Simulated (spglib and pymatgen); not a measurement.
Film: Er(FeGe)2, I4/mmm (No. 139), a = b = 3.8853 Å, c = 10.8375 Å, α = β = γ = 90.00°.

Substrate: Si, Fd-3m, origin choice 1 (No. 227), a = b = c = 5.4437 Å, α = β = γ = 90.00°; face (111).

Q: How well do low-index faces of Er(FeGe)2 match Si (111)? Give a small common cell within about 3 % in length and 1 % in angle.

A: One answer among several that fit: lattice matching after Zur and McGill, cells up to 250 Å², about 3 % in length and 1 % in angle, strain as put on the film; geometry alone, chemistry at the interface ignored.

| film face | film meshes | substrate meshes | area (Å²) | side 1 (Å) | side 2 (Å) | angle (°) | strain 1 (%) | strain 2 (%) |
|---|---|---|---|---|---|---|---|---|
| (001) | 5 | 6 | 77.0 | 3.85 | 20.00 | 90.0 | -0.9 | +3.0 |
| (100) | 3 | 10 | 128.3 | 3.85 | 33.34 | 90.0 | -0.9 | +2.5 |
| (110) | none | – | – | – | – | – | – | – |
| (101) | 8 | 14 | 179.6 | 3.85 | 46.67 | 90.0 | -0.9 | +1.3 |

Si: The structure is the DFT-relaxed one (GGA, GGA+U or r2SCAN) of Materials Project entry mp-149.

The structure is the DFT-relaxed one (GGA, GGA+U or r2SCAN) of Materials Project entry mp-5451. Analysis: spglib and pymatgen, 0.01 Å.
